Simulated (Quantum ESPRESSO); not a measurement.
# A self-consistent single point of Ga₃Si (Fm-3m, 4 atoms in the cell) with Quantum ESPRESSO

Computed with LDA (PZ), GBRV 1.5 ultrasoft (LDA) pseudopotentials (plane waves; Quantum ESPRESSO).

The input file:

```fortran
&control
   calculation = 'scf'
   prefix = 'pwscf'
   outdir = './work'
   pseudo_dir = './'
   tprnfor = .true.
   tstress = .true.
/
&system
   ibrav = 2
   celldm(1) = 12.5070578695
   nat = 4
   ntyp = 2
   ecutwfc = 50
   ecutrho = 250
   occupations = 'smearing'
   smearing = 'cold'
   degauss = 0.0147
/
&electrons
   conv_thr = 1.0d-10
/
ATOMIC_SPECIES
Ga    69.7230  ga_lda_v1.4.uspp.F.UPF
Si    28.0850  si_lda_v1.uspp.F.UPF
ATOMIC_POSITIONS alat
Ga   -0.2500000000    0.2500000000    0.2500000000
Ga   -0.7500000000    0.7500000000    0.7500000000
Ga   -0.5000000000    0.5000000000    0.5000000000
Si    0.0000000000    0.0000000000    0.0000000000
K_POINTS automatic
7 7 7  0 0 0
```

Log, with long lists cut:

```
     G-vector sticks info
     --------------------
     sticks:   dense  smooth     PW     G-vecs:    dense   smooth      PW
     Sum        1345    1069    313                32647    23409    3719

     bravais-lattice index     =            2
     lattice parameter (alat)  =      12.5071  a.u.
     unit-cell volume          =     489.1088 (a.u.)^3
     number of atoms/cell      =            4
     number of atomic types    =            2
     number of electrons       =        61.00
     number of Kohn-Sham states=           37
     kinetic-energy cutoff     =      50.0000  Ry
     charge density cutoff     =     250.0000  Ry
     scf convergence threshold =      1.0E-10
     mixing beta               =       0.7000
     number of iterations used =            8  plain     mixing
     Exchange-correlation= SLA  PZ   NOGX NOGC
                           (   1   1   0   0   0   0   0)

     crystal axes: (cart. coord. in units of alat)
               a(1) = (  -0.500000   0.000000   0.500000 )
               a(2) = (   0.000000   0.500000   0.500000 )
               a(3) = (  -0.500000   0.500000   0.000000 )

     reciprocal axes: (cart. coord. in units 2 pi/alat)
               b(1) = ( -1.000000 -1.000000  1.000000 )
               b(2) = (  1.000000  1.000000  1.000000 )
               b(3) = ( -1.000000  1.000000 -1.000000 )

     ./ga_lda_v1.4.uspp.F.UPF
     Pseudo is Ultrasoft + core correction, Zval = 19.0
     Using radial grid of  871 points,  6 beta functions with:
     Q(r) pseudized with  8 coefficients,  rinner =    1.250   1.250   1.250
                                                       1.250   1.250

     ./si_lda_v1.uspp.F.UPF
     Pseudo is Ultrasoft + core correction, Zval =  4.0
     Using radial grid of  899 points,  6 beta functions with:
     Q(r) pseudized with  8 coefficients,  rinner =    0.900   0.900   0.900
                                                       0.900   0.900

     atomic species   valence    mass     pseudopotential
     Ga               19.00    69.72300     Ga( 1.00)
     Si                4.00    28.08500     Si( 1.00)

     48 Sym. Ops., with inversion, found

   Cartesian axes

     site n.     atom                  positions (alat units)
         1        Ga     tau(   1) = (  -0.2500000   0.2500000   0.2500000  )
         2        Ga     tau(   2) = (  -0.7500000   0.7500000   0.7500000  )
         3        Ga     tau(   3) = (  -0.5000000   0.5000000   0.5000000  )
         4        Si     tau(   4) = (   0.0000000   0.0000000   0.0000000  )

     number of k points=    20  Marzari-Vanderbilt smearing, width (Ry)=  0.0147
                       cart. coord. in units 2pi/alat
        k(    1) = (   0.0000000   0.0000000   0.0000000), wk =   0.0058309
        k(    2) = (  -0.1428571   0.1428571  -0.1428571), wk =   0.0466472
        k(    3) = (  -0.2857143   0.2857143  -0.2857143), wk =   0.0466472
   [... 17 lines left out ...]

     Dense  grid:    32647 G-vectors     FFT dimensions: (  45,  45,  45)

     Smooth grid:    23409 G-vectors     FFT dimensions: (  40,  40,  40)

     Initial potential from superposition of free atoms

     starting charge      57.9994, renormalised to      61.0000

     Self-consistent Calculation

     iteration #  1     ecut=    50.00 Ry     beta= 0.70
     Davidson diagonalization with overlap
     ethr =  1.00E-02,  avg # of iterations =  3.6

     total energy              =   -1233.65888404 Ry
     estimated scf accuracy    <      30.75671759 Ry

     iteration #  2     ecut=    50.00 Ry     beta= 0.70
     Davidson diagonalization with overlap
     ethr =  1.00E-02,  avg # of iterations =  4.2

     total energy              =   -1252.33939915 Ry
     estimated scf accuracy    <      29.09607434 Ry

     iteration #  3     ecut=    50.00 Ry     beta= 0.70
     Davidson diagonalization with overlap
     ethr =  1.00E-02,  avg # of iterations =  2.3

     total energy              =   -1254.59452309 Ry
     estimated scf accuracy    <       2.69960860 Ry

   [... 9 blocks of this kind left out ...]

     iteration # 13     ecut=    50.00 Ry     beta= 0.70
     Davidson diagonalization with overlap
     ethr =  6.43E-12,  avg # of iterations =  4.8

     total energy              =   -1254.48119952 Ry
     estimated scf accuracy    <          4.0E-10 Ry

     iteration # 14     ecut=    50.00 Ry     beta= 0.70
     Davidson diagonalization with overlap
     ethr =  6.62E-13,  avg # of iterations =  2.1

     End of self-consistent calculation

          k = 0.0000 0.0000 0.0000 (  2891 PWs)   bands (ev):

   -83.6404 -83.6404 -83.6404 -83.6063 -83.6063 -83.6063 -83.6057 -83.6057
   -83.6057  -4.5754  -4.5754  -4.5324  -4.5324  -4.5324  -4.4779  -4.4779
    -4.4779  -4.3386  -4.3386  -4.3144  -4.3144  -4.3015  -4.3015  -4.3015
    -1.2229   6.9811   8.1208   9.4479   9.4479   9.4479   9.9997   9.9997
     9.9997  11.5268  11.6844  11.6844  11.6844

          k =-0.1429 0.1429-0.1429 (  2899 PWs)   bands (ev):

   -83.6404 -83.6404 -83.6404 -83.6062 -83.6062 -83.6062 -83.6058 -83.6058
   -83.6058  -4.5657  -4.5657  -4.5508  -4.5435  -4.5435  -4.4638  -4.4638
    -4.4450  -4.3418  -4.3418  -4.3279  -4.3279  -4.3191  -4.2949  -4.2949
    -1.0135   6.0801   7.2947   8.9094   8.9094   9.4876   9.8472  10.6144
    10.6144  11.4041  11.4041  12.4136  13.8050

   [... 18 blocks of this kind left out ...]

     the Fermi energy is    10.5357 ev

!    total energy              =   -1254.48119952 Ry
     estimated scf accuracy    <          2.8E-12 Ry
     smearing contrib. (-TS)   =      -0.00070210 Ry
     internal energy E=F+TS    =   -1254.48049742 Ry

     The total energy is F=E-TS. E is the sum of the following terms:
     one-electron contribution =   -1080.05679791 Ry
     hartree contribution      =     564.00811305 Ry
     xc contribution           =    -147.32764451 Ry
     ewald contribution        =    -591.10416805 Ry

     convergence has been achieved in  14 iterations

     Forces acting on atoms (cartesian axes, Ry/au):

     atom    1 type  1   force =     0.00000000    0.00000000   -0.00000000
   [... zero for the other atoms too ...]

     Total force =     0.000000     Total SCF correction =     0.000000

          total   stress  (Ry/bohr**3)                   (kbar)     P=      -55.54
  -0.00037755   0.00000000   0.00000000          -55.54        0.00        0.00
   0.00000000  -0.00037755  -0.00000000            0.00      -55.54       -0.00
   0.00000000  -0.00000000  -0.00037755            0.00       -0.00      -55.54

   JOB DONE.
```

The run converged in 14 iterations.

The starting cell comes from a database of computed structures (which also holds hypothetical and non-ambient phases and stackings), without a prior relaxation at this level. With a pressure of about -6 GPa the cell is away from its equilibrium volume at this level.

Cost on one core of a shared machine: roughly 50 s.
